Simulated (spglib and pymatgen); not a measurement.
The cell below is in an arbitrary setting: basis, origin, orientation and order of atoms are not standard.

```cif
data_Ba4Bi4O4Se6
_chemical_formula_sum 'Ba4 Bi4 O4 Se6'
_space_group_name_H-M_alt 'P 1'
_space_group_IT_number 1
_cell_length_a 10.11462
_cell_length_b 12.63123
_cell_length_c 10.96374
_cell_angle_alpha 88.941
_cell_angle_beta 22.698
_cell_angle_gamma 80.786
loop_
_space_group_symop_operation_xyz
  'x, y, z'
loop_
_atom_site_label
_atom_site_type_symbol
_atom_site_fract_x
_atom_site_fract_y
_atom_site_fract_z
_atom_site_occupancy
Ba1 Ba 0.59169 0.90813 0.61802 1
Ba2 Ba 0.21555 0.71263 0.40446 1
Ba3 Ba 0.69749 0.21263 0.42252 1
Ba4 Ba 0.10975 0.40813 0.59996 1
Bi1 Bi 0.63427 0.12377 0.82942 1
Bi2 Bi 0.14385 0.62377 0.81984 1
Bi3 Bi 0.17297 0.49699 0.19306 1
Bi4 Bi 0.66339 0.99699 0.20264 1
O1 O 0.42267 0.12431 0.83131 1
O2 O 0.93495 0.62431 0.81903 1
O3 O 0.87229 0.99645 0.20345 1
O4 O 0.38457 0.49645 0.19117 1
Se1 Se 0.95413 0.16980 0.87402 1
Se2 Se 0.85311 0.45096 0.14846 1
Se3 Se 0.46085 0.66980 0.86730 1
Se4 Se 0.40362 0.81038 0.51124 1
Se5 Se 0.34639 0.95096 0.15518 1
Se6 Se 0.90362 0.31038 0.51124 1
```

Question: Determine the space group and list the independent atoms.

Answer: Monoclinic, point group 2/m, Pearson symbol mP18; the primitive cell holds 18 atoms. Sites, in one of the equivalent choices of origin:

Space group P2₁/c (No. 14); a = 10.115 Å, b = 4.231 Å, c = 14.249 Å, α = 90.00°, β = 124.60°, γ = 90.00°

| atom | site | symmetry | x | y | z |
|---|---|---|---|---|---|
| Ba | 4e | 1 | 0.1074 | 0.4910 | 0.4022 |
| Bi | 4e | 1 | 0.6378 | 0.4952 | 0.1866 |
| Se | 2b | -1 | 0.5000 | 0.5000 | 0.5000 |
| Se | 4e | 1 | 0.2273 | 0.4966 | 0.1406 |
| O | 4e | 1 | 0.1531 | 0.9939 | 0.3139 |

Coordinates from mp-1104988 of the Materials Project (computed, not measured). Analysis: spglib and pymatgen, 0.01 Å.
